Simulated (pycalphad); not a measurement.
CALPHAD calculation (pycalphad, COST 507 light-alloy database (1999)), 1 atm. The data set is of 1999 and partly superseded. Phase fractions are per mole of atoms. Kinetics are ignored, which matters at the lower temperatures.

Q: Give the equilibrium state of Mg-0.36Cu-1.92Al (at.%) at 370 K.

A: hcp, fraction 0.971, with <0.01 Cu, 0.56 Al at.%; TAU, fraction 0.029, with 12.6 Cu, 47.8 Al at.%.

Q: Give the equilibrium state of Mg-0.36Cu-1.92Al (at.%) at 750 K.

A: hcp, fraction 0.991, with 0.01 Cu, 1.7 Al at.%; LAVES_C15, fraction 0.009, with 37.8 Cu, 28.7 Al at.%.

Database names, with the compositions (at.%) that they take in these runs: LAVES_C15: Cu 37 Mg 33 Al 28; TAU: Al 47 Mg 40 Cu 12.
